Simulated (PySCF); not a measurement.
Gas-phase reaction: 6 SiHCl2 → Si2H6 + 4 SiCl3

Computed with PySCF and rigid-rotor harmonic-oscillator thermochemistry at 1 bar. † marks an energy on the PBE0/def2-TZVP geometry and frequencies; other levels use their own. CCSD(T) freezes the core. 6-31G* has spherical d functions here. Open shells (unrestricted): SiHCl2 (multiplicity 2), SiCl3 (multiplicity 2); the rest are closed-shell singlets. SiHCl2: computed as isolated molecules; such fragments, hydroxides, amides, oligomers or adducts are transient or little studied in the gas. CCSD(T) isn't extrapolated to the basis-set limit; its ΔH°(298 K) is -317.4 kJ in def2-SVP and -321.2 kJ in def2-TZVPP. The harmonic model lacks anharmonicity and excited electronic states, which grow with temperature; levels with a mode under 35 cm⁻¹ are left out. Internal rotation in Si2H6 is treated as a harmonic vibration of one conformer, which makes the entropy rough.

ΔH° and ΔS° at 298 K: BLYP/def2-TZVP† -280 kJ, -226 J/K; CCSD(T)/def2-TZVPP† -321 kJ, -226 J/K; HF/6-31G* -212 kJ, -232 J/K; PBE/def2-TZVP† -305 kJ, -226 J/K; PBE0/def2-QZVP† -303 kJ, -226 J/K.

**Question.** With the heat capacities included, give log10 K (1 bar) at 600, 800, 1200, 1800, 2500 K from BLYP/def2-TZVP†, CCSD(T)/def2-TZVPP†, HF/6-31G*, PBE/def2-TZVP†, PBE0/def2-QZVP†.

**Answer.** 
```json
[
 {"T (K)": "600", "BLYP/def2-TZVP†": "12.8", "CCSD(T)/def2-TZVPP†": "16.3", "HF/6-31G*": "6.5", "PBE/def2-TZVP†": "15.0", "PBE0/def2-QZVP†": "14.7"},
 {"T (K)": "800", "BLYP/def2-TZVP†": "6.8", "CCSD(T)/def2-TZVPP†": "9.5", "HF/6-31G*": "2.0", "PBE/def2-TZVP†": "8.4", "PBE0/def2-QZVP†": "8.3"},
 {"T (K)": "1200", "BLYP/def2-TZVP†": "0.9", "CCSD(T)/def2-TZVPP†": "2.7", "HF/6-31G*": "-2.4", "PBE/def2-TZVP†": "2.0", "PBE0/def2-QZVP†": "1.9"},
 {"T (K)": "1800", "BLYP/def2-TZVP†": "-2.9", "CCSD(T)/def2-TZVPP†": "-1.7", "HF/6-31G*": "-5.2", "PBE/def2-TZVP†": "-2.1", "PBE0/def2-QZVP†": "-2.2"},
 {"T (K)": "2500", "BLYP/def2-TZVP†": "-4.9", "CCSD(T)/def2-TZVPP†": "-4.1", "HF/6-31G*": "-6.6", "PBE/def2-TZVP†": "-4.4", "PBE0/def2-QZVP†": "-4.4"}
]
```
